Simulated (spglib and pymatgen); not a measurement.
Space group I4/mmm (No. 139); a = b = 4.927 Å, c = 12.077 Å, α = β = γ = 90.00°

```json
[
 {"atom": "Sr", "site": "2a", "symmetry": "4/mmm", "x": "0.0000", "y": "0.0000", "z": "0.0000"},
 {"atom": "In", "site": "4d", "symmetry": "-4m2", "x": "0.0000", "y": "0.5000", "z": "0.2500"},
 {"atom": "In", "site": "4e", "symmetry": "4mm", "x": "0.0000", "y": "0.0000", "z": "0.3849"}
]
```

**Question.** Expand the sites to the full conventional cell.

**Answer.** 10 atoms, in fractional coordinates:

```json
[
 {"atom": "Sr", "x": "0.0000", "y": "0.0000", "z": "0.0000"},
 {"atom": "Sr", "x": "0.5000", "y": "0.5000", "z": "0.5000"},
 {"atom": "In", "x": "0.0000", "y": "0.5000", "z": "0.2500"},
 {"atom": "In", "x": "0.0000", "y": "0.5000", "z": "0.7500"},
 {"atom": "In", "x": "0.5000", "y": "0.0000", "z": "0.2500"},
 {"atom": "In", "x": "0.5000", "y": "0.0000", "z": "0.7500"},
 {"atom": "In", "x": "0.0000", "y": "0.0000", "z": "0.3849"},
 {"atom": "In", "x": "0.0000", "y": "0.0000", "z": "0.6151"},
 {"atom": "In", "x": "0.5000", "y": "0.5000", "z": "0.1151"},
 {"atom": "In", "x": "0.5000", "y": "0.5000", "z": "0.8849"}
]
```

Coordinates from mp-22466 of the Materials Project (computed, not measured). (spglib and pymatgen; tolerance 0.01 Å.)
